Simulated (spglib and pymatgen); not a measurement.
## BaLuCo4O7: a form to analyse

A powder of BaLuCo4O7 is hexagonal.

Simulated powder pattern, Cu Kα, λ = 1.54184 Å (kinematic, ideal powder, no thermal factors, no anomalous dispersion; the 18 strongest lines at most, above 1 %, up to 2θ = 90°):

| 2θ (°) | I/Imax (%) |
|---|---|
| 23.65 | 14 |
| 28.15 | 52 |
| 30.65 | 71 |
| 33.16 | 100 |
| 33.79 | 55 |
| 34.75 | 11 |
| 47.00 | 13 |
| 49.83 | 11 |
| 51.42 | 32 |
| 53.09 | 26 |
| 55.69 | 37 |
| 58.21 | 33 |
| 63.55 | 11 |
| 63.83 | 8.9 |
| 67.23 | 15 |
| 81.35 | 9.6 |
| 82.69 | 14 |
| 84.81 | 11 |

Question: Assign Miller indices and find the cell.

Answer: Centring P, a = 6.339 Å, b = 6.339 Å, c = 10.328 Å, α = 90.00°, β = 90.00°, γ = 120.00°. Lines: 23.65° (1 0 -1 2), 28.15° (1 1 -2 0), 30.65° (1 0 -1 3), 33.16° (1 1 -2 2), 33.79° (2 0 -2 1), 34.75° (0004), 47.00° (1 0 -1 5), 49.83° (3 0 -3 0), 51.42° (2 1 -3 3), 53.09° (3 0 -3 2), 55.69° (2 0 -2 5), 58.21° (2 2 -4 0), 63.55° (2 1 -3 5), 63.83° (2 0 -2 6), 67.23° (3 1 -4 3), 81.35° (3 2 -5 3), 82.69° (4 1 -5 2), 84.81° (4 0 -4 5). The structure behind the pattern has space group P6₃mc (No. 186); the lines alone need not fix it.

The structure is the DFT-relaxed one (GGA, GGA+U or r2SCAN) of Materials Project entry mp-16868. Analysis: spglib and pymatgen, 0.01 Å.
